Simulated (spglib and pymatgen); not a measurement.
Cr2Te3: a form to analyse

Cr₂Te₃: trigonal, a = 6.8959 Å, b = 6.8959 Å, c = 12.5022 Å, α = 90.00°, β = 90.00°, γ = 120.00°.

Problem. Give the spacings of the planes (3 -2 0) and (-2 3 1) and the angle between them.

Solution. d(3 -2 0) = 2.257 Å, d(-2 3 1) = 2.221 Å, angle between normals 140.6°; both lie in the zone [-2 -3 5].

Problem. Give the spacings of the planes (111) and (3 2 -1) and the angle between them.

Solution. d(111) = 3.324 Å, d(3 2 -1) = 1.362 Å, angle between normals 22.6°; both lie in the zone [-3 4 -1].

Problem. Give the spacings of the planes (310) and (-2 3 2) and the angle between them.

Solution. d(310) = 1.656 Å, d(-2 3 2) = 2.123 Å, angle between normals 87.2°; both lie in the zone [2 -6 11].

The structure is the DFT-relaxed one (GGA, GGA+U or r2SCAN) of Materials Project entry mp-2750. (spglib and pymatgen; tolerance 0.01 Å.)
